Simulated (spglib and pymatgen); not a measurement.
```cif
data_Ga4Ho4Ni4
_chemical_formula_sum 'Ho4 Ga4 Ni4'
_space_group_name_H-M_alt 'Pnma'
_space_group_IT_number 62
_space_group_name_Hall '-P 2ac 2n'
_cell_length_a 6.79736
_cell_length_b 4.26092
_cell_length_c 7.21039
_cell_angle_alpha 90.000
_cell_angle_beta 90.000
_cell_angle_gamma 90.000
loop_
_atom_site_label
_atom_site_type_symbol
_atom_site_symmetry_multiplicity
_atom_site_Wyckoff_symbol
_atom_site_fract_x
_atom_site_fract_y
_atom_site_fract_z
_atom_site_occupancy
Ho1 Ho 4 c 0.01927 0.25000 0.80357 1
Ga1 Ga 4 c 0.17661 0.25000 0.42121 1
Ni1 Ni 4 c 0.29073 0.25000 0.09373 1
```

Q: How many optical modes are there at Γ, of which symmetry, and which show in IR and Raman spectra?

A: Point group mmm, 12 atoms in the primitive cell, 36 modes. Γ = 6Ag + 3B1g + 6B2g + 3B3g + 3Au + 6B1u + 3B2u + 6B3u. Acoustic: B1u + B2u + B3u. IR active: 5B1u + 2B2u + 5B3u. Raman active: 6Ag + 3B1g + 6B2g + 3B3g. Silent: 3Au. (Labels as in phonopy's character tables, standard setting.)

Q: Which tensor components does the point group allow?

A: 
| Quantity | Value |
|---|---|
| Point group | mmm |
| Centre of inversion | yes |
| Chiral (Sohncke) group | no |
| Spontaneous polarisation | forbidden |
| Dielectric tensor | 3 independent; non-zero ε11, ε22, ε33 |
| Piezoelectric tensor | all zero |
| Elastic tensor | 9 independent; non-zero C11, C12, C13, C22, C23, C33, C44, C55, C66 |

(Cartesian frame: a along x, b in the xy plane; Voigt indices.)

Coordinates from mp-11442 of the Materials Project (computed, not measured). (spglib and pymatgen; tolerance 0.01 Å.)
